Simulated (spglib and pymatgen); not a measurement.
The cell below is in an arbitrary setting: basis, origin, orientation and order of atoms are not standard.

```
TmSeO3F
1.0
   -6.51960     3.75797     6.52897
   -2.69258   -10.35638     3.80812
   -0.41412     5.89096     4.05184
F O Se Tm
4 12 4 4
Cartesian
 -7.43868  -2.78007  10.05786
 -3.81689  -0.08083   6.61063
 -5.64957  -5.17285   7.39006
 -5.60600   2.31195   9.27842
 -3.25767   5.00554   6.43396
 -3.11168  -2.82429   7.37746
 -8.12434  -0.75558  11.85275
 -3.13123  -2.10532   4.81574
 -2.26997   2.33278   4.09132
 -6.29302   5.16269   8.76905
 -7.64613   3.15510  11.03099
 -1.62429  -3.79459   2.76206
 -6.01872  -0.09627   7.92917
 -5.23685  -2.76464   8.73932
 -5.30531   2.48994   6.42641
 -3.60944  -6.01600   5.63750
 -0.61702   0.76315   0.89618
 -2.81211  -0.52758   4.05554
 -5.75088   8.02306   8.80483
 -1.01225  -2.91661   1.38338
 -5.10846  -1.84056   6.53123
 -7.27116  -4.43086   8.65140
 -6.14711  -1.02035  10.13726
 -3.98440   1.56996   8.01709
```

Problem. Determine the space group and list the independent atoms.

Solution. Monoclinic, point group 2/m, Pearson symbol mP24; the primitive cell holds 24 atoms. Sites, in one of the equivalent choices of origin:

Space group P2₁/c (No. 14); a = 6.588 Å, b = 6.926 Å, c = 7.162 Å, α = 90.00°, β = 98.32°, γ = 90.00°

| atom | site | symmetry | x | y | z |
|---|---|---|---|---|---|
| Tm | 4e | 1 | 0.1381 | 0.6410 | 0.3247 |
| Se | 4e | 1 | 0.3515 | 0.1196 | 0.2898 |
| O | 4e | 1 | 0.1721 | 0.9695 | 0.1473 |
| O | 4e | 1 | 0.1740 | 0.3077 | 0.2791 |
| O | 4e | 1 | 0.5182 | 0.1861 | 0.1389 |
| F | 4e | 1 | 0.1653 | 0.6204 | 0.0262 |

Coordinates from mp-557457 of the Materials Project (computed, not measured). By spglib and pymatgen, symprec 0.01 Å.
